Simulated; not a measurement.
**1T-TiSeTe monolayer in a perpendicular field**

Wanted: the out-of-plane response of the 1T-TiSeTe monolayer. A positive field points along +c.

Method: plane-wave DFT, PBE-D3(BJ), built-in PAW.

## 1. Set-up

The cell holds 3 atoms: 1 Te, 1 Ti and 1 Se. Its edges and angles: a = 3.645 Å, b = 3.645 Å, c = 38.034 Å, α = 90.0°, β = 90.0°, γ = 120.0°. Vacuum lies along c.

## 2. Relaxing the slab

The starting cell is a guess, so the in-plane lattice and the atoms are relaxed first, with the slab cut off from its images along the normal.

Contents of input.yaml:

```yaml
crystal:
  lattice:
    - [3.645, 0.0, 0.0]
    - [-1.8225, 3.1566625968, 0.0]
    - [0.0, 0.0, 38.0340096714]
  atoms:
    - { symbol: Te, position: [0.6666666667, 0.3333333333, 0.4535414527] }
    - { symbol: Ti, position: [0.0, 0.0, 0.5036826916] }
    - { symbol: Se, position: [0.3333333333, 0.6666666667, 0.5464585473] }
  periodic: [true, true, false]
kpoints:
  mp_grid: { grid: [12, 12, 1] }
hamiltonian:
  xc: pbe
  dispersion: d3bj
scf:
  occupations: { method: fermi_dirac, width: 0.05 }
  convergence: { dr2_threshold: 1.0e-09 }
relax:
  f_tol: 0.004
  max_steps: 90
  cell: {}
output:
  write_potential: true
  write_density: true
  volumetric_format: npy
```

On the command line:

```
$ dft run input.yaml --threads 2 --pin off --max-ram 3072MiB --backend cpu --events-out ev --progress --plain --runs-dir out
```

Numbers of over 12 decimals in the logs are rounded to 6 here.

The program printed:

```text
Warning: relax.cell: scf.convergence.dr2_threshold = 1e-9 eV is looser than the 1.63782799269e-10 eV advised for a relaxation that steers and ends on the stress (1e-10 eV for each atom of the cell: 3, times the square of relax.cell.stress_2d_tol = 0.05 N/m over 13.5 Å (the atoms' height at the walk's start and 5 Å past either face), 3.694e-2 GPa, over a crystal's default 0.05). What an SCF threshold leaves in a stress goes as its square root, and in the free energy as the threshold itself, and one threshold admits the most on a small cell: [figures from the program's tests cut] Set scf.convergence.dr2_threshold to 1.63782799269e-10 eV or tighter. [rest of the remark cut]
Engine: dft, aarch64-unknown-linux-gnu
Pseudopotentials: kind: paw
Pseudopotential: Te, paw, valence charge 16, recommended cutoff 420 eV (normal), Te.paw
Pseudopotential: Ti, paw, valence charge 12, recommended cutoff 420 eV (normal), Ti.paw
Pseudopotential: Se, paw, valence charge 16, recommended cutoff 420 eV (normal), Se.paw
Functional definition: PBE
  parameter kappa = 0.804
  parameter beta = 0.066725
  exchange = pbe_x(kappa = kappa, mu = beta*pi^2/3)
  correlation = pbe_c(beta = beta)
Crystal: 3 atoms, lattice volume = 437.621 Å³
Basis set: ecut = 420 eV, 8407 PW (Γ), exchange–correlation on 50×50×512 points (8 copies of the dense FFT grid, shifted against one another)
Bands: 27, of which v1, the nominal top of the filled ones, is band 22 counted from 1 (21 counted from 0)
Symmetry: 6 space group operations
Space group: P3m1 (ITA 156), of the structure as read, at distance tolerance 7.6e-5 Å
k-points: 19 of 144 (time reversal used)
Non-local potential: Te, projectors of the file, l = 0: 2, l = 1: 2, l = 2: 2, l = 3: 2
Non-local potential: Ti, projectors of the file, l = 0: 3, l = 1: 2, l = 2: 3, l = 3: 1
Non-local potential: Se, projectors of the file, l = 0: 2, l = 1: 2, l = 2: 3, l = 3: 1
PAW form: soft (Blöchl's): semilocal exchange-correlation on the pseudo side does not see the compensation charge
PAW one-centre angular grid: Te, 590 points (default); XC on 64 Gauss nodes
PAW one-centre angular grid: Ti, 590 points (default); XC on 64 Gauss nodes
PAW one-centre angular grid: Se, 590 points (default); XC on 64 Gauss nodes
Initial density: superposition of atomic densities (neutral atoms: chi_scale 0, normalization atom), corrected by the library's trained network
Initial wavefunctions: pseudopotential atomic-orbital guess
Functional: x = pbe(κ = 0.804, μ = 0.219515), c = pbe(β = 0.066725)
SCF iter   1: F=—  HF=-14952.256025 eV  |F-HF|=—  |Δ(HF+E_count)|=         —  Δρ=1.58e-3  dr2=1.76e-1  ethr=1.77e-3  ⟨swp⟩=13.1  Hψ=3271  notcnv=0
preconditioner: auto → LDOS  [metal: Δε(μ)=0.088 eV  Ē_g=6.326 eV  σ=0.050 eV  W_gap=0.41  n_scr=22 (ndim 8)  ℏωp=7.1 eV  f_vac=0.800  D(μ)=1.21/eV (n_scr^D=8)  β→1.0]
SCF iter   2: F=—  HF=-14952.270360 eV  |F-HF|=—  |Δ(HF+E_count)|=   1.43e-2  Δρ=2.50e-3  dr2=3.86e-1  ethr=4.01e-4  ⟨swp⟩=3.8  Hψ=1015  notcnv=0
SCF iter   3: F=—  HF=-14952.246212 eV  |F-HF|=—  |Δ(HF+E_count)|=   2.41e-2  Δρ=9.41e-4  dr2=5.40e-2  ethr=4.01e-4  ⟨swp⟩=2.1  Hψ=670  notcnv=0
SCF iter   4: F=—  HF=-14952.242474 eV  |F-HF|=—  |Δ(HF+E_count)|=   3.74e-3  Δρ=2.33e-4  dr2=7.15e-4  ethr=1.23e-4  ⟨swp⟩=2.3  Hψ=732  notcnv=0
SCF iter   5: F=—  HF=-14952.242391 eV  |F-HF|=—  |Δ(HF+E_count)|=   8.27e-5  Δρ=6.39e-5  dr2=3.62e-5  ethr=1.62e-6  ⟨swp⟩=3.1  Hψ=807  notcnv=0
SCF iter   6: F=—  HF=-14952.242413 eV  |F-HF|=—  |Δ(HF+E_count)|=   2.18e-5  Δρ=2.48e-5  dr2=6.54e-6  ethr=8.22e-8  ⟨swp⟩=3.0  Hψ=946  notcnv=0
SCF iter   7: F=—  HF=-14952.242415 eV  |F-HF|=—  |Δ(HF+E_count)|=   2.08e-6  Δρ=7.92e-6  dr2=3.66e-7  ethr=1.49e-8  ⟨swp⟩=3.0  Hψ=909  notcnv=0
SCF iter   8: F=—  HF=-14952.242468 eV  |F-HF|=—  |Δ(HF+E_count)|=   5.31e-5  Δρ=2.12e-6  dr2=4.08e-8  ethr=8.31e-10  ⟨swp⟩=3.1  Hψ=988  notcnv=0
SCF iter   9: F=-14952.242468 eV  HF=-14952.242468 eV  |F-HF|=1.18e-8  |Δ(HF+E_count)|=   8.40e-8  Δρ=4.25e-7  dr2=6.73e-10  ethr=2.27e-12  ⟨swp⟩=11.1  Hψ=4364  notcnv=0
SCF 1 converged in 9 iterations: F = -14952.242468 eV  dr2 = 6.73e-10
  greatest PAW one-centre occupation: 1.000 electrons in one spin orbital (limit 2), on the Se atom at site 2 (counted from 0), in its partial waves of l = 2
relax step   1: F+E_penalty+E_count = -14952.24246847 eV  Δ(F+E_penalty+E_count) = +0.000e0 eV  max|allowed force component| = 1.576e0 eV/Å  Δτ_max = 0.0000 Å  P = -3.495 N/m  Ω = 437.621 Å³  fix = [c, alpha, beta]  reactions: c -0.000 N/m  (9 SCF iters, accepted)
Crystal: 3 atoms, lattice volume = 433.211 Å³
Basis set: ecut = 420 eV, 8335 PW (Γ), exchange–correlation on 50×50×512 points (8 copies of the dense FFT grid, shifted against one another)
Initial density: handed on by an earlier stage of this run
Initial wavefunctions: those handed on with the density
iter 1 solved again at ethr=9.32e-4 eV; its pass at ethr=3.10e-3 eV (dr2=4.10e-1 eV) is discarded
SCF iter   1: F=—  HF=-14952.483096 eV  |F-HF|=—  |Δ(HF+E_count)|=         —  Δρ=6.19e-3  dr2=4.15e-1  ethr=9.32e-4  ⟨swp⟩=1.7  Hψ=3525  notcnv=0
preconditioner: auto → LDOS  [metal: Δε(μ)=0.045 eV  Ē_g=6.631 eV  σ=0.050 eV  W_gap=0.22  n_scr=22 (ndim 8)  ℏωp=7.1 eV  f_vac=0.809  D(μ)=1.38/eV (n_scr^D=8)  β→1.0]
SCF iter   2: F=—  HF=-14952.483241 eV  |F-HF|=—  |Δ(HF+E_count)|=   1.45e-4  Δρ=5.73e-3  dr2=5.07e-1  ethr=9.32e-4  ⟨swp⟩=3.4  Hψ=898  notcnv=0
SCF iter   3: F=—  HF=-14952.444386 eV  |F-HF|=—  |Δ(HF+E_count)|=   3.89e-2  Δρ=1.51e-3  dr2=8.48e-2  ethr=9.32e-4  ⟨swp⟩=3.4  Hψ=871  notcnv=0
SCF iter   4: F=—  HF=-14952.436785 eV  |F-HF|=—  |Δ(HF+E_count)|=   7.60e-3  Δρ=3.56e-4  dr2=6.08e-4  ethr=1.93e-4  ⟨swp⟩=2.6  Hψ=864  notcnv=0
SCF iter   5: F=—  HF=-14952.436947 eV  |F-HF|=—  |Δ(HF+E_count)|=   1.62e-4  Δρ=1.04e-4  dr2=1.21e-4  ethr=1.38e-6  ⟨swp⟩=4.5  Hψ=1240  notcnv=0
SCF iter   6: F=—  HF=-14952.436963 eV  |F-HF|=—  |Δ(HF+E_count)|=   1.59e-5  Δρ=4.52e-5  dr2=1.06e-5  ethr=2.76e-7  ⟨swp⟩=3.3  Hψ=945  notcnv=0
SCF iter   7: F=—  HF=-14952.436953 eV  |F-HF|=—  |Δ(HF+E_count)|=   9.55e-6  Δρ=1.84e-5  dr2=2.24e-6  ethr=2.42e-8  ⟨swp⟩=3.7  Hψ=1157  notcnv=0
SCF iter   8: F=—  HF=-14952.437009 eV  |F-HF|=—  |Δ(HF+E_count)|=   5.54e-5  Δρ=6.11e-6  dr2=3.70e-7  ethr=5.09e-9  ⟨swp⟩=2.4  Hψ=796  notcnv=0
SCF iter   9: F=—  HF=-14952.437009 eV  |F-HF|=—  |Δ(HF+E_count)|=   1.49e-7  Δρ=7.87e-7  dr2=2.49e-9  ethr=8.41e-10  ⟨swp⟩=2.1  Hψ=678  notcnv=0
SCF iter  10: F=-14952.437009 eV  HF=-14952.437009 eV  |F-HF|=2.18e-9  |Δ(HF+E_count)|=   2.02e-8  Δρ=1.72e-7  dr2=3.28e-10  ethr=2.27e-12  ⟨swp⟩=12.6  Hψ=3863  notcnv=0
[...]
preconditioner: auto → LDOS  [metal: Δε(μ)=0.097 eV  Ē_g=6.742 eV  σ=0.050 eV  W_gap=0.45  n_scr=22 (ndim 8)  ℏωp=7.2 eV  f_vac=0.805  D(μ)=1.13/eV (n_scr^D=8)  β→1.0]
SCF iter   2: F=—  HF=-14952.454259 eV  |F-HF|=—  |Δ(HF+E_count)|=   5.48e-4  Δρ=1.01e-3  dr2=1.35e-2  ethr=3.83e-5  ⟨swp⟩=3.0  Hψ=854  notcnv=0
SCF iter   3: F=—  HF=-14952.453026 eV  |F-HF|=—  |Δ(HF+E_count)|=   1.23e-3  Δρ=1.56e-4  dr2=3.64e-4  ethr=3.07e-5  ⟨swp⟩=2.7  Hψ=795  notcnv=0
SCF iter   4: F=—  HF=-14952.452988 eV  |F-HF|=—  |Δ(HF+E_count)|=   3.79e-5  Δρ=7.17e-5  dr2=1.69e-4  ethr=8.27e-7  ⟨swp⟩=3.8  Hψ=983  notcnv=0
SCF iter   5: F=—  HF=-14952.452973 eV  |F-HF|=—  |Δ(HF+E_count)|=   1.50e-5  Δρ=2.65e-5  dr2=5.24e-6  ethr=3.84e-7  ⟨swp⟩=2.3  Hψ=617  notcnv=0
SCF iter   6: F=—  HF=-14952.452962 eV  |F-HF|=—  |Δ(HF+E_count)|=   1.15e-5  Δρ=1.03e-5  dr2=5.77e-7  ethr=1.19e-8  ⟨swp⟩=3.1  Hψ=945  notcnv=0
SCF iter   7: F=—  HF=-14952.453014 eV  |F-HF|=—  |Δ(HF+E_count)|=   5.18e-5  Δρ=3.24e-6  dr2=1.12e-7  ethr=1.31e-9  ⟨swp⟩=3.0  Hψ=1025  notcnv=0
SCF iter   8: F=—  HF=-14952.453014 eV  |F-HF|=—  |Δ(HF+E_count)|=   1.09e-7  Δρ=1.22e-6  dr2=1.73e-8  ethr=2.56e-10  ⟨swp⟩=3.4  Hψ=964  notcnv=0
SCF iter   9: F=-14952.453014 eV  HF=-14952.453014 eV  |F-HF|=3.29e-9  |Δ(HF+E_count)|=   2.34e-8  Δρ=2.73e-7  dr2=7.64e-10  ethr=2.27e-12  ⟨swp⟩=11.2  Hψ=4417  notcnv=0
SCF 3 converged in 9 iterations: F = -14952.453014 eV  dr2 = 7.64e-10
relax step   3: F+E_penalty+E_count = -14952.45301386 eV  Δ(F+E_penalty+E_count) = -1.600e-2 eV  max|allowed force component| = 3.794e-2 eV/Å  Δτ_max = 0.0498 Å  P = -0.472 N/m  Ω = 428.991 Å³  energy of the carried Pulay correction = +1.528e-4 eV  fix = [c, alpha, beta]  reactions: c -0.000 N/m  (9 SCF iters, accepted)
[...]
relax step   4: F+E_penalty+E_count = -14952.45473006 eV  Δ(F+E_penalty+E_count) = -1.716e-3 eV  max|allowed force component| = 3.434e-2 eV/Å  Δτ_max = 0.0068 Å  P = -0.179 N/m  Ω = 425.375 Å³  energy of the carried Pulay correction = +2.178e-4 eV  fix = [c, alpha, beta]  reactions: c -0.000 N/m  (8 SCF iters, accepted)
[...]
relax step   5: F+E_penalty+E_count = -14952.45501212 eV  Δ(F+E_penalty+E_count) = -2.821e-4 eV  max|allowed force component| = 5.940e-3 eV/Å  Δτ_max = 0.0019 Å  P = -0.009 N/m  Ω = 423.845 Å³  energy of the carried Pulay correction = +2.454e-4 eV  fix = [c, alpha, beta]  reactions: c -0.000 N/m  (7 SCF iters, accepted)
[...]
relax step   6: F+E_penalty+E_count = -14952.45501759 eV  Δ(F+E_penalty+E_count) = -5.467e-6 eV  max|allowed force component| = 1.627e-4 eV/Å  Δτ_max = 0.0006 Å  P = -0.001 N/m  Ω = 423.711 Å³  energy of the carried Pulay correction = +2.478e-4 eV  fix = [c, alpha, beta]  reactions: c -0.000 N/m  (5 SCF iters, accepted)
Basis set: ecut = 420 eV, 8113 PW (Γ), exchange–correlation on 48×48×512 points (8 copies of the dense FFT grid, shifted against one another)
Initial wavefunctions: pseudopotential atomic-orbital guess (no wavefunctions were taken with the density)
iter 1 solved again at ethr=1.73e-6 eV; its pass at ethr=3.10e-3 eV (dr2=7.60e-4 eV) is discarded
SCF iter   1: F=—  HF=-14952.454677 eV  |F-HF|=—  |Δ(HF+E_count)|=         —  Δρ=1.23e-5  dr2=1.65e-7  ethr=1.73e-6  ⟨swp⟩=5.3  Hψ=4939  notcnv=0
eigensolver tolerance schedule: the retry pair's looser diagonalisation over-reported the residual by 4595.81 of it (diagonalisation noise at an unbounded share of the residual, at the tolerance the schedule requests for it); recorded, not acted on — ethr = c·dr2/N_el stays at c = 1.0e-1
SCF iter   2: F=—  HF=-14952.454734 eV  |F-HF|=—  |Δ(HF+E_count)|=   5.70e-5  Δρ=5.07e-6  dr2=4.96e-7  ethr=3.76e-10  ⟨swp⟩=5.1  Hψ=1593  notcnv=0
SCF iter   3: F=—  HF=-14952.454734 eV  |F-HF|=—  |Δ(HF+E_count)|=   7.97e-8  Δρ=3.21e-6  dr2=2.63e-7  ethr=3.76e-10  ⟨swp⟩=2.8  Hψ=979  notcnv=0
SCF iter   4: F=—  HF=-14952.454734 eV  |F-HF|=—  |Δ(HF+E_count)|=   7.85e-9  Δρ=7.38e-7  dr2=4.80e-9  ethr=3.76e-10  ⟨swp⟩=2.6  Hψ=715  notcnv=0
SCF iter   5: F=-14952.454734 eV  HF=-14952.454734 eV  |F-HF|=1.51e-9  |Δ(HF+E_count)|=  2.18e-10  Δρ=2.25e-7  dr2=4.73e-10  ethr=2.27e-12  ⟨swp⟩=13.2  Hψ=4502  notcnv=0
SCF 7 converged in 5 iterations: F = -14952.454734 eV  dr2 = 4.73e-10
relax step   7: F+E_penalty+E_count = -14952.45473398 eV  Δ(F+E_penalty+E_count) = +2.836e-4 eV  max|allowed force component| = 2.283e-4 eV/Å  Δτ_max = 0.0000 Å  P = +0.001 N/m  Ω = 423.711 Å³  fix = [c, alpha, beta]  reactions: c +0.000 N/m  stress off target by 1.36e-3 N/m on what of the cell is left free  SCF on the basis re-selected at this cell (its energy is not comparable with the rows above)  (5 SCF iters)
basis re-selected at this cell: Δ(F+E_penalty+E_count) = +2.836e-4 eV, ΔP = +0.002 N/m vs the last step (what re-selecting the basis moved, of the pressure what is left beyond the Pulay correction that the steps carried, after the strain that the cell walked since its last selection, with what the two solves' SCF thresholds leave and, on support functions, any second-order correction that the steps lacked; it is no measure of the basis error at this ecutwfc). The dense FFT grid was sized anew with the basis: this SCF ran on 24×24×256 points, the steps before it on 25×25×256, so part of this shift can come from that change (see relax.cell in the input reference). [rest of the remark cut]
SCF converged after 5 iterations
Free energy (F): -14952.454734 eV
Harris-Foulkes:  -14952.454734 eV  (|F-HF|=1.51e-9)
Internal energy: -14952.444985 eV  (E = F + TS)
E sigma→0 (E₀):  -14952.449860 eV
Entropy (-TS):   -0.009749 eV (-3.250 meV/atom)
Fermi energy:    -4.873201 eV
--- Per-component energies (eV) ---
  E_band       = -1451.048464
  E_kinetic    = 571.919676
  E_local      = -126886.025622  (includes V_loc(G=0)·N_el)
  E_nonlocal   = -898.617284
  E_hartree    = 63208.944786
  E_xc         = -326.848415
  E_vxc        = -325.390990  (∫ρ·V_xc dr)
  E_paw        = -7620.674462  (= ΣΔE_a)
  E_vpaw       = -330.824600  (= ΣTr[D̂ρ^β])
  E_aug_tail   = -0.000668  (compensation charges beyond the density's cutoff)
  E_ewald      = 56999.855325
  E_disp       = -0.998321  (pairwise vdW)
  E_smearing   = -0.009749  (= −TS)
  E_closure    = -0.000000  (closes the sum)
  Σ components = -14952.454734   (vs F -14952.454734, Δ=0.00e0)
--- Forces (eV/Å), atoms counted from 1 ---
  atom   1  Te     0.00000000    -0.00000000    -0.00022822
  atom   2  Ti     0.00000000     0.00000000     0.00018662
  atom   3  Se    -0.00000000     0.00000000     0.00004175
  max |Σ_I F_I| component: 1.51e-7 eV/Å
--- 2D stress c σ (N/m, compression-positive) ---
        0.001362      -0.000000       0.000000
       -0.000000       0.001362      -0.000000
        0.000000      -0.000000       0.000000
  P = ½ c Tr σ = 0.0014 N/m
--- Band table (eV; the first three rows and the last of 19) ---
  k-point 0: bands = [... 18 lower, -7.0007, -6.7404, -4.4508, -4.4508, -4.1170, -3.7594, -3.7594, -1.3398, ... 1 higher]
  k-point 1: bands = [... 18 lower, -6.9928, -6.4489, -4.9312, -4.6887, -4.2785, -3.6183, -3.5774, -1.8092, ... 1 higher]
  k-point 2: bands = [... 18 lower, -6.9859, -6.3352, -5.9860, -5.0565, -4.4130, -3.5438, -3.3871, -2.3898, ... 1 higher]
  k-point 18: bands = [... 18 lower, -8.8431, -7.8438, -7.2406, -7.0223, -3.7484, -3.6839, -3.6422, -2.4369, ... 1 higher]
  the weakly bound empty levels are not read free of the cell's end (no_gap_told)
--- Relaxed structure (6 steps of the walk, 6 accepted, 1 SCFs on fresh bases) ---
  F+E_penalty+E_count = -14952.45473398 eV   max|allowed force component| = 2.283e-4 eV/Å   (the final SCF, on the basis selected at the relaxed cell)
  cell:  # Å, volume = 423.7111 Å³
    - [3.586605, 0, 0]
    - [-1.793303, 3.106091, 0]
    - [0, 0, 38.0340096714]
  atoms:
    - { symbol: Te, position: [0.666667, 0.333333, 0.455876] }
    - { symbol: Ti, position: [1.943270958951125e-18, 0, 0.504941] }
    - { symbol: Se, position: [0.333333, 0.666667, 0.542866] }
```

Run time: 78 s. Hardware: 2 threads of Arm Neoverse V1, shared host; peak memory 0.71 GiB.

The steps of the relaxation:

| step | energy less that of the first step (eV) | largest force component (eV/Å) | volume (Å³) |
| --- | --- | --- | --- |
| 1 | 0.0000 | 1.5756 | 437.62 |
| 2 | -0.1945 | 0.4154 | 433.21 |
| 3 | -0.2105 | 0.0379 | 428.99 |
| 4 | -0.2123 | 0.0343 | 425.37 |
| 5 | -0.2125 | 0.0059 | 423.85 |
| 6 | -0.2126 | 0.0002 | 423.71 |
| 7* | -0.2123 | 0.0002 | 423.71 |

Relaxation steps marked * repeat the geometry before them on a plane-wave basis chosen anew for their cell, so energy and pressure can jump there.

The run keeps the 6 symmetry operations that it works with, so distortions that break them were not tested.

| cell as run | before | after | change |
| --- | --- | --- | --- |
| a (Å) | 3.645 | 3.587 | -1.6 % |
| b (Å) | 3.645 | 3.587 | -1.6 % |

The atoms that moved most (Å, along periodic axes as changes of fractional coordinates times the final cell, across vacuum about the mean position):

| atom | dx | dy | dz | length |
| --- | --- | --- | --- | --- |
| Se3 | 0.000 | 0.000 | -0.137 | 0.137 |
| Te1 | 0.000 | 0.000 | 0.089 | 0.089 |
| Ti2 | 0.000 | 0.000 | 0.048 | 0.048 |

The relaxed structure:

```xyz
3
Lattice="3.5866 0.0000 0.0000 -1.7933 3.1061 0.0000 0.0000 0.0000 38.0340" Properties=species:S:1:pos:R:3
Te    1.7933    1.0354   17.3388
Ti    0.0000    0.0000   19.2049
Se    0.0000    2.0707   20.6474
```

Numbers from this step:

| Item | Value |
| --- | --- |
| energy at zero smearing | -14952.4499 eV |

The lattice constant a goes from 3.645 to 3.587 Å.

(Continued in part 2 of 2.)

[Logs are printed without paths, hosts, clocks, repeated set-up lines and the standing remarks that a program may print on its own settings, such as how far it seeks lower states.]

[Hosts, paths, dates, database ids (printed as entryN), source tags and the programs' standing remarks are cut or masked in the printed files.]

[Maps of the electrostatic potential energy from the program leave out the sawtooth potential of an applied field or a dipole correction, so their vacuum need not be flat; planar profiles and work functions include it.]
